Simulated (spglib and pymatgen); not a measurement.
Space group P-62m (No. 189); a = b = 8.271 Å, c = 3.937 Å, α = β = 90.00°, γ = 120.00°

```
atom  site  symmetry       x       y       z
----  ----  --------  ------  ------  ------
Ho      3f       m2m  0.0000  0.2343  0.0000
Ho      3g       m2m  0.3984  0.3984  0.5000
Co      1b      -62m  0.0000  0.0000  0.5000
Te      2c      -6..  0.3333  0.6667  0.0000
```

Problem. Describe the stacking of atomic layers parallel to (100) and the surface mesh of an ideal cut.

Solution. Surface mesh 3.937 Å × 8.271 Å, angle 90.0°, area 32.56 Å². The stacking repeats (up to a lateral shift) every 7.163 Å. Layers (atoms within 0.1 Å grouped), per mesh:

```tsv
layer	height (Å)	atoms	gap to next (Å)
1	0.00	Ho	0.71
2	0.71	Te	0.47
3	1.18	Ho	1.46
4	2.63	Ho	0.47
5	3.10	Te	0.71
6	3.81	Ho	1.68
7	5.48	Ho2 Co	1.68
```

Structure: Materials Project mp-976064, relaxed with DFT. Worked out with spglib and pymatgen to 0.01 Å.
